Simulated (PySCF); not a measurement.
Gas-phase reaction: 3 SnF₄ + 2 C₂F₅ → 3 SnF₂ + 4 CF₄

Energies from PySCF, thermal terms from the rigid-rotor harmonic-oscillator model, ideal gas at 1 bar. † marks an energy on the PBE0/def2-TZVP geometry and frequencies; other levels use their own. CCSD(T) freezes the core. Open shells (unrestricted): C₂F₅ (multiplicity 2); the rest are closed-shell singlets. Sn: scalar-relativistic def2 core potential, no spin-orbit coupling. C₂F₅: computed as isolated molecules; such fragments, hydroxides, amides, oligomers or adducts are transient or little studied in the gas. CCSD(T) isn't extrapolated to the basis-set limit.

r2SCAN/def2-TZVP† gives ΔH°(298 K) = -287 kJ.

Q: What do CCSD(T)/def2-SVP†, PBE/def2-SVP, BLYP/def2-TZVP† give?

A: CCSD(T)/def2-SVP†: -413 kJ; PBE/def2-SVP: -515 kJ; BLYP/def2-TZVP†: -370 kJ. For scale, ΔH°(298 K) is -287 kJ at this level, -342 kJ at ωB97M-V/def2-TZVP†, and runs from -537 to -255 kJ over the 16 levels computed.
